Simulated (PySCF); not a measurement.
FSi, SMILES [Si]F (connectivity only; charge and spin as stated), charge +1, multiplicity 1.

Geometry optimised at B3LYP-D3(BJ)/def2-TZVPD.

Lowest vertical singlet excitation by several levels in PySCF, with rough processor times relative to the cheapest run on one machine. Each run also gave further roots (ADC and EOM-CCSD ionised and attached states too); roots are paired by order and the bases differ. EOM-CCSD serves as a yardstick, not as the true value; all levels that ended soundly for this molecule are listed, with differences from unrounded values.

| level | relative cost |
|---|---|
| ADC(2)/aug-cc-pVDZ | 1 |
| EOM-CCSD/aug-cc-pVDZ | 2 |
| TDA-PBE/def2-TZVPD | 3 |
| TDA-LC-ωPBE/def2-TZVPD | 3 |
| TDA-ωB97X/def2-TZVPD | 4 |

Computed S1 at each level and its distance from EOM-CCSD:
```json
[
 {"level": "ADC(2)/aug-cc-pVDZ", "S1 (eV)": "7.28", "S1 minus EOM-CCSD (eV)": "-0.15"},
 {"level": "EOM-CCSD/aug-cc-pVDZ", "S1 (eV)": "7.44", "S1 minus EOM-CCSD (eV)": "0.00"},
 {"level": "TDA-PBE/def2-TZVPD", "S1 (eV)": "7.29", "S1 minus EOM-CCSD (eV)": "-0.14"},
 {"level": "TDA-LC-ωPBE/def2-TZVPD", "S1 (eV)": "7.50", "S1 minus EOM-CCSD (eV)": "0.06"},
 {"level": "TDA-ωB97X/def2-TZVPD", "S1 (eV)": "7.53", "S1 minus EOM-CCSD (eV)": "0.09"}
]
```

Q: Which is the cheapest level here that lands within 0.2 eV of EOM-CCSD?

A: ADC(2)/aug-cc-pVDZ, at about 50 % of the cost of EOM-CCSD.
